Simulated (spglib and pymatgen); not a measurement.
```cif
data_Mn12O24Rb2
_chemical_formula_sum 'Rb2 Mn12 O24'
_space_group_name_H-M_alt 'P-1'
_space_group_IT_number 2
_space_group_name_Hall '-P 1'
_cell_length_a 7.12098
_cell_length_b 8.21317
_cell_length_c 8.21381
_cell_angle_alpha 116.692
_cell_angle_beta 95.891
_cell_angle_gamma 96.266
loop_
_atom_site_label
_atom_site_type_symbol
_atom_site_symmetry_multiplicity
_atom_site_Wyckoff_symbol
_atom_site_fract_x
_atom_site_fract_y
_atom_site_fract_z
_atom_site_occupancy
Rb1 Rb 2 i 0.50060 0.29790 0.29820 1
Mn1 Mn 2 i 0.01420 0.01100 0.82800 1
Mn2 Mn 2 i 0.31720 0.06020 0.54580 1
Mn3 Mn 2 i 0.01200 0.67660 0.49410 1
Mn4 Mn 2 i 0.68290 0.60670 0.12120 1
Mn5 Mn 2 i 0.31710 0.72660 0.21240 1
Mn6 Mn 2 i 0.01320 0.34310 0.16040 1
O1 O 2 i 0.13870 0.13130 0.08040 1
O2 O 2 i 0.45110 0.31320 0.67090 1
O3 O 2 i 0.20330 0.14050 0.76020 1
O4 O 2 i 0.12670 0.12530 0.41580 1
O5 O 2 i 0.86240 0.20210 0.25250 1
O6 O 2 i 0.54820 0.02350 0.66100 1
O7 O 2 i 0.20510 0.80650 0.42990 1
O8 O 2 i 0.12300 0.78970 0.08420 1
O9 O 2 i 0.12600 0.45960 0.75060 1
O10 O 2 i 0.14150 0.46630 0.41550 1
O11 O 2 i 0.20630 0.47200 0.09580 1
O12 O 2 i 0.45180 0.64490 0.00710 1
```

Task: Which lines does a powder of this crystal give with Cu Kα radiation (λ = 1.54184 Å)?

Result: Simulated powder pattern, Cu Kα, λ = 1.54184 Å (kinematic, ideal powder, no thermal factors, no anomalous dispersion; the 30 strongest lines at most, above 1 %, up to 2θ = 90°):

```
2θ (°)  d (Å)  I/Imax (%)                hkl
------  -----  ----------  -----------------
12.66   6.992          18           (0 -1 1)
12.69   6.974          18              (100)
17.93   4.947          29           (1 -1 1)
18.00   4.928          31           (1 1 -1)
25.48   3.496          21           (0 -2 2)
25.54   3.487          21              (200)
28.52   3.130          44           (1 -2 2)
28.56   3.125          89           (2 -1 1)
28.61   3.120          89           (1 2 -2)
28.65   3.116          44           (2 1 -1)
37.31   2.410          26     (1 -3 0)+(003)
37.33   2.409         100     (112)+(-2 2 1)
37.36   2.407          29     (-2 1 2)+(121)
40.86   2.209          14           (3 -1 1)
40.87   2.208          15           (1 3 -3)
41.69   2.167          37     (103)+(2 -3 0)
41.76   2.163          37     (130)+(-2 0 3)
49.47   1.842          30  (1 -1 4)+(2 -4 1)
49.51   1.841          13     (3 -3 0)+(203)
49.58   1.839          14  (2 1 -4)+(1 4 -1)
49.62   1.837          31     (230)+(-3 0 3)
55.74   1.649          30           (3 -3 3)
55.98   1.643          30           (3 3 -3)
59.72   1.548          12  (2 -5 2)+(1 -2 5)
59.80   1.546          37     (303)+(4 -3 0)
59.86   1.545          36  (2 2 -5)+(1 5 -2)
59.93   1.543          12     (-4 0 3)+(330)
64.90   1.437          21           (-1 3 3)
69.02   1.361          29  (0 -3 6)+(1 -6 3)
69.22   1.357          28     (421)+(-5 1 2)
```

Coordinates from mp-1173584 of the Materials Project (computed, not measured). Analysis: spglib and pymatgen, 0.01 Å.
